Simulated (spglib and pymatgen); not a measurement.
Space group Cmcm (No. 63); a = 3.8177 Å, b = 11.5135 Å, c = 3.9562 Å, α = β = γ = 90.00°

```
atom  site  symmetry       x       y       z
----  ----  --------  ------  ------  ------
Ce      4c       m2m  0.0000  0.1376  0.7500
Rh      4c       m2m  0.0000  0.5959  0.2500
```

Task: Which reflections appear in the electron diffraction pattern down [110]?

Result: one of each Friedel pair, out to 0.97 1/Å (kinematic intensities, thin crystal, no double diffraction; above 0.5 % of the strongest):

| hkl | g (1/Å) | d (Å) | I (%) |
|---|---|---|---|
| 1 -1 0 | 0.276 | 3.624 | 0.5 |
| 1 -1 1 | 0.374 | 2.672 | 77 |
| 1 -1 -1 | 0.374 | 2.672 | 77 |
| 002 | 0.506 | 1.978 | 100 |
| 2 -2 1 | 0.607 | 1.647 | 1.2 |
| 2 -2 -1 | 0.607 | 1.647 | 1.2 |
| 1 -1 3 | 0.807 | 1.239 | 17 |
| 1 -1 -3 | 0.807 | 1.239 | 17 |
| 3 -3 0 | 0.828 | 1.208 | 4.6 |
| 3 -3 1 | 0.866 | 1.155 | 16 |
| 3 -3 -1 | 0.866 | 1.155 | 16 |
| 3 -3 2 | 0.970 | 1.031 | 3.1 |
| 3 -3 -2 | 0.970 | 1.031 | 3.1 |

Structure: Materials Project mp-1018117, relaxed with DFT. By spglib and pymatgen, symprec 0.01 Å.
